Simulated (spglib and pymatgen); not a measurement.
Space group Imm2 (No. 44); a = 6.624 Å, b = 6.836 Å, c = 9.789 Å, α = β = γ = 90.00°

```tsv
atom	site	symmetry	x	y	z
K	2a	mm2	0.0000	0.0000	0.0005
K	2b	mm2	0.5000	0.0000	0.2514
Bi	4d	m..	0.0000	0.2594	0.3617
Pb	4c	.m.	0.2420	0.5000	0.1373
```

**Question.** Describe the stacking of atomic layers parallel to (001) and the surface mesh of an ideal cut.

**Answer.** Surface mesh 6.624 Å × 6.836 Å, angle 90.0°, area 45.28 Å². The stacking repeats (up to a lateral shift) every 4.895 Å. Layers (atoms within 0.1 Å grouped), per mesh:

```csv
layer,height (Å),atoms,gap to next (Å)
1,0.00,K,1.34
2,1.34,Pb2,1.12
3,2.46,K,1.08
4,3.54,Bi2,1.36
```

Coordinates from mp-1223510 of the Materials Project (computed, not measured). (spglib and pymatgen; tolerance 0.01 Å.)
